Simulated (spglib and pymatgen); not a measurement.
Ba$_{2}$InSbSe$_{5}$: a form to analyse

Input:

```cif
data_Ba4In2Sb2Se10
_chemical_formula_sum 'Ba4 In2 Sb2 Se10'
_space_group_name_H-M_alt 'P 1'
_space_group_IT_number 1
_cell_length_a 9.93180
_cell_length_b 9.93180
_cell_length_c 13.38214
_cell_angle_alpha 90.000
_cell_angle_beta 90.000
_cell_angle_gamma 154.706
loop_
_space_group_symop_operation_xyz
  'x, y, z'
loop_
_atom_site_label
_atom_site_type_symbol
_atom_site_fract_x
_atom_site_fract_y
_atom_site_fract_z
_atom_site_occupancy
Ba1 Ba 0.88600 0.11400 0.81310 1
Ba2 Ba 0.11400 0.88600 0.31310 1
Ba3 Ba 0.87190 0.12810 0.19180 1
Ba4 Ba 0.12810 0.87190 0.69180 1
In1 In 0.56160 0.43840 0.05240 1
In2 In 0.43840 0.56160 0.55240 1
Sb1 Sb 0.78130 0.21870 0.47750 1
Sb2 Sb 0.21870 0.78130 0.97750 1
Se1 Se 0.95430 0.04570 0.44100 1
Se2 Se 0.04570 0.95430 0.94100 1
Se3 Se 0.71750 0.28250 0.83670 1
Se4 Se 0.28250 0.71750 0.33670 1
Se5 Se 0.69000 0.31000 0.13010 1
Se6 Se 0.31000 0.69000 0.63010 1
Se7 Se 0.64510 0.35490 0.49970 1
Se8 Se 0.35490 0.64510 0.99970 1
Se9 Se 0.49800 0.50200 0.22300 1
Se10 Se 0.50200 0.49800 0.72300 1
```

Task: Find the space group, the conventional cell and the occupied Wyckoff positions.

Result: Orthorhombic, point group mm2, Pearson symbol oS36; the primitive cell holds 18 atoms. Sites, in one of the equivalent choices of origin:

Space group Cmc2₁ (No. 36); a = 4.349 Å, b = 19.382 Å, c = 13.382 Å, α = 90.00°, β = 90.00°, γ = 90.00°

| atom | site | symmetry | x | y | z |
|---|---|---|---|---|---|
| Ba | 4a | m.. | 0.0000 | 0.1140 | 0.1869 |
| Ba | 4a | m.. | 0.0000 | 0.1281 | 0.8082 |
| In | 4a | m.. | 0.0000 | 0.5616 | 0.4476 |
| Sb | 4a | m.. | 0.0000 | 0.2187 | 0.5225 |
| Se | 4a | m.. | 0.0000 | 0.0457 | 0.5590 |
| Se | 4a | m.. | 0.0000 | 0.2825 | 0.1633 |
| Se | 4a | m.. | 0.0000 | 0.6900 | 0.3699 |
| Se | 4a | m.. | 0.0000 | 0.6451 | 0.0003 |
| Se | 4a | m.. | 0.0000 | 0.4980 | 0.2770 |

The structure is the DFT-relaxed one (GGA, GGA+U or r2SCAN) of Materials Project entry mp-1189339. (spglib and pymatgen; tolerance 0.01 Å.)
